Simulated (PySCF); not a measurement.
Gas-phase reaction: SnHCl3 + 4 H = SnH3Cl + 2 HCl

Energies from PySCF, thermal terms from the rigid-rotor harmonic-oscillator model, ideal gas at 1 bar. † marks an energy on the PBE0/def2-TZVP geometry and frequencies. MP2 and CCSD(T) freeze the core. Open shells (unrestricted): H (multiplicity 2); the rest are closed-shell singlets. B3LYP is the form with VWN-RPA correlation. Sn: scalar-relativistic def2 core potential, no spin-orbit coupling. SnHCl3, SnH3Cl: computed as isolated molecules; such fragments, hydroxides, amides, oligomers or adducts are transient or little studied in the gas. MP2 isn't extrapolated to the basis-set limit; its ΔH°(298 K) is -640.7 kJ in def2-SVP and -674.0 kJ in def2-TZVPP. CCSD(T) isn't extrapolated to the basis-set limit; its ΔH°(298 K) is -700.1 kJ in def2-SVP and -733.9 kJ in def2-TZVPP. The harmonic model lacks anharmonicity and excited electronic states, which grow with temperature; levels with a mode under 35 cm⁻¹ are left out. Soft modes under 120 cm⁻¹ make the harmonic entropy rough for SnHCl3.

ΔH° and ΔS° at 298 K: B3LYP/def2-TZVP† -739 kJ, -155 J/K; BLYP/def2-TZVP† -729 kJ, -155 J/K; CCSD(T)/def2-TZVPP† -734 kJ, -155 J/K; M06-2X/def2-TZVP† -682 kJ, -155 J/K; MP2/def2-SVP† -641 kJ, -155 J/K; MP2/def2-TZVPP† -674 kJ, -155 J/K.

Task: With the heat capacities included, give log10 K (1 bar) at 600, 800, 1200, 1400, 1800 K from B3LYP/def2-TZVP†, BLYP/def2-TZVP†, CCSD(T)/def2-TZVPP†, M06-2X/def2-TZVP†, MP2/def2-SVP†, MP2/def2-TZVPP†.

Result: 
```csv
T (K),B3LYP/def2-TZVP†,BLYP/def2-TZVP†,CCSD(T)/def2-TZVPP†,M06-2X/def2-TZVP†,MP2/def2-SVP†,MP2/def2-TZVPP†
600,55.8,54.9,55.3,50.8,47.2,50.1
800,39.3,38.7,39.0,35.6,32.9,35.1
1200,22.7,22.2,22.4,20.1,18.4,19.8
1400,17.8,17.5,17.6,15.7,14.2,15.4
1800,11.4,11.1,11.2,9.7,8.5,9.5
```
